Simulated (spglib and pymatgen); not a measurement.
## Dy2MgPd2 in P4/mbm

Space group P4/mbm (No. 127); a = b = 7.7029 Å, c = 3.7176 Å, α = β = γ = 90.00°

| atom | site | symmetry | x | y | z |
|---|---|---|---|---|---|
| Dy | 4h | m.2m | 0.3322 | 0.1678 | 0.5000 |
| Mg | 2a | 4/m.. | 0.0000 | 0.0000 | 0.0000 |
| Pd | 4g | m.2m | 0.1322 | 0.3678 | 0.0000 |

Question: Decompose the zone-centre vibrations into irreducible representations and say which are IR or Raman active.

Answer: Point group 4/mmm, 10 atoms in the primitive cell, 30 modes. Γ = 2A1g + 2A2g + 2B1g + 2B2g + 2Eg + A1u + 3A2u + 2B1u + 6Eu. Acoustic: A2u + Eu. IR active: 2A2u + 5Eu. Raman active: 2A1g + 2B1g + 2B2g + 2Eg. Silent: 2A2g + A1u + 2B1u. (Labels as in phonopy's character tables, standard setting.)

The structure is the DFT-relaxed one (GGA, GGA+U or r2SCAN) of Materials Project entry mp-1206818. By spglib and pymatgen, symprec 0.01 Å.
